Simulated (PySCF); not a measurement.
Constitutional and geometric isomers with formula C2H3NO2. All species are isolated molecules in the gas phase. One relaxed conformer stands for each flexible species; it need not be the lowest. Strings in code marks are SMILES.

Calculation: PySCF with PBE-D3(BJ)/def2-TZVP // PBE0-D4/def2-TZVP. Excitations are Tamm–Dancoff values on a coarser integration grid. The basis has no diffuse functions, so Rydberg states are missing or too high.

```json
[
 {"species": "`NC(O)=C=O`", "S1–T1 gap (TDA) (eV)": "0.48", "S1 oscillator strength": "0.001", "LUMO (eV)": "(withheld)", "T1 excitation (TDA) (eV)": "2.47"},
 {"species": "`C(=O)NC=O` (O–C–N–C torsion 0°, C–N–C–O torsion 0°)", "S1–T1 gap (TDA) (eV)": "0.41", "S1 oscillator strength": "(withheld)", "LUMO (eV)": "-2.40", "T1 excitation (TDA) (eV)": "3.41"},
 {"species": "`N(/[H])=C\\OC=O` (N–C–O–C torsion 180°, C–O–C–O torsion 0°)", "S1–T1 gap (TDA) (eV)": "0.47", "S1 oscillator strength": "(withheld)", "LUMO (eV)": "-2.24", "T1 excitation (TDA) (eV)": "4.26"},
 {"species": "`N(C(O)=O)=C` (C–N–C–O torsion 65°, O–C–O–H torsion 0°)", "S1–T1 gap (TDA) (eV)": "0.51", "S1 oscillator strength": "0.002", "LUMO (eV)": "(withheld)", "T1 excitation (TDA) (eV)": "(withheld)"},
 {"species": "`N#COCO`", "S1–T1 gap (TDA) (eV)": "0.29", "S1 oscillator strength": "0.014", "LUMO (eV)": "-0.63", "T1 excitation (TDA) (eV)": "6.44"},
 {"species": "`N(/C=O)=C\\O` (O–C–N–C torsion 34°, N–C–O–H torsion 2°)", "S1–T1 gap (TDA) (eV)": "0.40", "S1 oscillator strength": "(withheld)", "LUMO (eV)": "-2.49", "T1 excitation (TDA) (eV)": "3.43"}
]
```

Question: What belongs in the gaps?

Answer: 
- `NC(O)=C=O`, LUMO (eV): -2.10
- `C(=O)NC=O` (O–C–N–C torsion 0°, C–N–C–O torsion 0°), S1 oscillator strength: 0.001
- `N(/[H])=C\OC=O` (N–C–O–C torsion 180°, C–O–C–O torsion 0°), S1 oscillator strength: 0.000
- `N(C(O)=O)=C` (C–N–C–O torsion 65°, O–C–O–H torsion 0°), LUMO (eV): -2.55
- `N(C(O)=O)=C` (C–N–C–O torsion 65°, O–C–O–H torsion 0°), T1 excitation (TDA) (eV): 3.56
- `N(/C=O)=C\O` (O–C–N–C torsion 34°, N–C–O–H torsion 2°), S1 oscillator strength: 0.001
